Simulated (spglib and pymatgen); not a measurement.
Space group C222 (No. 21); a = 8.515 Å, b = 12.693 Å, c = 7.962 Å, α = β = γ = 90.00°

```json
[
 {"atom": "Ba", "site": "4g", "symmetry": ".2.", "x": "0.0000", "y": "0.1631", "z": "0.0000"},
 {"atom": "Ba", "site": "2d", "symmetry": "222", "x": "0.5000", "y": "0.5000", "z": "0.5000"},
 {"atom": "V", "site": "4k", "symmetry": "..2", "x": "0.2500", "y": "0.2500", "z": "0.4352"},
 {"atom": "V", "site": "8l", "symmetry": "1", "x": "0.1757", "y": "0.5734", "z": "0.2400"},
 {"atom": "O", "site": "8l", "symmetry": "1", "x": "0.2758", "y": "0.1332", "z": "0.5620"},
 {"atom": "O", "site": "8l", "symmetry": "1", "x": "0.1679", "y": "0.6601", "z": "0.0867"},
 {"atom": "O", "site": "8l", "symmetry": "1", "x": "0.0932", "y": "0.2251", "z": "0.3184"},
 {"atom": "O", "site": "4j", "symmetry": "..2", "x": "0.0000", "y": "0.5000", "z": "0.2550"},
 {"atom": "O", "site": "8l", "symmetry": "1", "x": "0.1670", "y": "0.0016", "z": "0.1998"}
]
```

Primitive lattice vectors (Å):
```
 4.2573  -6.3464   0.0000
 4.2573   6.3464   0.0000
 0.0000   0.0000   7.9618
```

Q: Give the reciprocal lattice vectors (with 2π) and the volume of the Brillouin zone.

A: rows in 1/Å:
```
 0.7379  -0.4950   0.0000
 0.7379   0.4950   0.0000
 0.0000   0.0000   0.7892
```

Zone volume 0.5766 Å⁻³.

Q: Reduce the Γ-centred 4×4×4 Monkhorst–Pack mesh by symmetry and time reversal: how many points are left?

A: 21 of 64.

The structure is the DFT-relaxed one (GGA, GGA+U or r2SCAN) of Materials Project entry mp-18929. By spglib and pymatgen, symprec 0.01 Å.
